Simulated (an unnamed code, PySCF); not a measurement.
Potential energy curve for NaH, singlet.

Methods: UKS-B3LYP/6-31G* = unrestricted B3LYP/6-31G*, spherical d (PySCF); UKS-PBE = unrestricted PBE/cc-pVQZ in the unnamed code; RMP2 = MP2 on RHF/cc-pVQZ, frozen core run with the unnamed code; FCI = full CI/cc-pVQZ, frozen core in the unnamed code.

Energies relative to the lowest point of each curve near equilibrium, in mEh:

```json
[
 {"R / Å": "1.51", "UKS-B3LYP/6-31G*": "19.6", "UKS-PBE": "19.9", "RMP2": "23.3"},
 {"R / Å": "1.63", "UKS-B3LYP/6-31G*": "7.8", "UKS-PBE": "8.0", "RMP2": "9.9"},
 {"R / Å": "1.77", "UKS-B3LYP/6-31G*": "1.3", "UKS-PBE": "1.5", "RMP2": "2.1"},
 {"R / Å": "1.89", "UKS-B3LYP/6-31G*": "0.0", "UKS-PBE": "0.0", "RMP2": "0.0"},
 {"R / Å": "1.95", "UKS-B3LYP/6-31G*": "0.4", "UKS-PBE": "0.2", "RMP2": "0.0"},
 {"R / Å": "2.02", "UKS-B3LYP/6-31G*": "1.5", "UKS-PBE": "1.2", "RMP2": "0.8"},
 {"R / Å": "2.37", "UKS-B3LYP/6-31G*": "13.3", "UKS-PBE": "11.7", "RMP2": "11.8"},
 {"R / Å": "3.45", "UKS-B3LYP/6-31G*": "53.7", "UKS-PBE": "49.9", "RMP2": "59.4"},
 {"R / Å": "3.78", "UKS-B3LYP/6-31G*": "59.9", "UKS-PBE": "56.1", "RMP2": "71.3"},
 {"R / Å": "4.21", "UKS-B3LYP/6-31G*": "65.4", "UKS-PBE": "61.5", "RMP2": "84.3"},
 {"R / Å": "4.64", "UKS-B3LYP/6-31G*": "68.7", "UKS-PBE": "64.8", "RMP2": "94.3"},
 {"R / Å": "5.18", "UKS-B3LYP/6-31G*": "71.0", "UKS-PBE": "67.1", "RMP2": "102.9"}
]
```

Problem. Estimate the FCI values at these points.

Solution. 1.51: 23.5; 1.63: 10.2; 1.77: 2.3; 1.89: 0.1; 1.95: 0.0; 2.02: 0.6; 2.37: 10.6; 3.45: 51.3; 3.78: 59.3; 4.21: 65.8; 4.64: 68.9; 5.18: 70.4 (mEh).

The unrestricted determinant behind UKS-B3LYP/6-31G* is spin-contaminated at 2.86 to 7.55 Å (<S²> up to 1.0, against 0.00 for a pure singlet). The unrestricted determinant behind UKS-PBE is spin-contaminated at 3.12 to 7.55 Å (<S²> up to 1.0, against 0.00 for a pure singlet). The restricted form behind RMP2 keeps the bonding electrons paired and can't separate into open-shell fragments. The T1 diagnostic of CCSD on the restricted reference of RMP2 exceeds 0.045 at 2.86 to 7.55 Å.
